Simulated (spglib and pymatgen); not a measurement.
Space group Pbam (No. 55); a = 8.4822 Å, b = 11.9270 Å, c = 9.0408 Å, α = 90.00°, β = 90.00°, γ = 90.00°

```csv
atom,site,symmetry,x,y,z
K,4h,..m,0.1072,0.3031,0.5000
K,4g,..m,0.0799,0.3449,0.0000
Hg,4e,..2,0.0000,0.0000,0.2248
H,8i,1,0.4137,0.0226,0.2997
Cl,4g,..m,0.2015,0.0759,0.0000
Cl,4h,..m,0.2623,0.0597,0.5000
Cl,8i,1,0.3847,0.3141,0.2543
O,4f,..2,0.0000,0.5000,0.2328
```

Q: Compute the powder pattern for Cu Kα radiation (λ = 1.54184 Å).

A: Simulated powder pattern, Cu Kα, λ = 1.54184 Å (kinematic, ideal powder, no thermal factors, no anomalous dispersion; the 30 strongest lines at most, above 1 %, up to 2θ = 90°):

| 2θ (°) | I/Imax (%) | hkl |
|---|---|---|
| 12.81 | 100 | (110) |
| 14.86 | 34 | (020) |
| 19.64 | 9.9 | (002) |
| 20.95 | 20 | (200) |
| 23.52 | 79 | (112) |
| 24.71 | 18 | (022) |
| 24.73 | 27 | (130) |
| 25.78 | 16 | (220) |
| 28.87 | 33 | (202) |
| 29.84 | 19 | (212) |
| 29.97 | 8.2 | (040) |
| 31.81 | 9.8 | (140) |
| 32.55 | 8.9 | (310) |
| 32.61 | 51 | (222) |
| 36.09 | 16 | (042) |
| 36.85 | 12 | (240) |
| 38.30 | 14 | (312) |
| 39.09 | 10 | (330) |
| 39.23 | 7.9 | (150) |
| 39.89 | 17 | (004) |
| 42.06 | 7.8 | (114) |
| 42.09 | 17 | (242) |
| 44.12 | 16 | (332) |
| 44.24 | 22 | (152) |
| 45.39 | 16 | (420) |
| 49.90 | 7.9 | (422) |
| 50.13 | 7.5 | (062) |
| 50.72 | 9.2 | (260) |
| 61.99 | 9.1 | (424) |
| 63.02 | 9.7 | (532) |

Structure: Materials Project mp-23926, relaxed with DFT. Analysis: spglib and pymatgen, 0.01 Å.
